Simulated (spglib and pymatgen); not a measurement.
Space group P2₁/c (No. 14); a = 6.4594 Å, b = 11.8545 Å, c = 6.2855 Å, α = γ = 90.00°, β = 114.02°

| atom | site | symmetry | x | y | z |
|---|---|---|---|---|---|
| K | 4e | 1 | 0.0595 | 0.1500 | 0.0433 |
| Li | 4e | 1 | 0.4363 | 0.7533 | 0.0361 |
| Tm | 4e | 1 | 0.3179 | 0.5019 | 0.1798 |
| F | 4e | 1 | 0.3359 | 0.9710 | 0.0467 |
| F | 4e | 1 | 0.0449 | 0.9902 | 0.3294 |
| F | 4e | 1 | 0.2733 | 0.6916 | 0.2193 |
| F | 4e | 1 | 0.4648 | 0.1029 | 0.4643 |
| F | 4e | 1 | 0.2938 | 0.3279 | 0.2763 |

Q: Treat the ions as point charges K +1, Li +1, Tm +3, F -1: what are the Madelung potentials and the lattice sum per formula unit?

A: Ewald energy -81.56 eV per KLiTmF5 (-7870 kJ/mol). Potentials: K (4e) -10.52 V, Li (4e) -13.61 V, Tm (4e) -27.33 V, F (4e at 0.336, 0.971, 0.047) 11.59 V, F (4e at 0.045, 0.990, 0.329) 11.50 V, F (4e at 0.273, 0.692, 0.219) 11.19 V, F (4e at 0.465, 0.103, 0.464) 11.77 V, F (4e at 0.294, 0.328, 0.276) 10.95 V (zero of potential: the cell average). This is the point-charge term alone, without repulsion, polarisation or covalency.

Coordinates from mp-1194722 of the Materials Project (computed, not measured). Analysis: spglib and pymatgen, 0.01 Å.
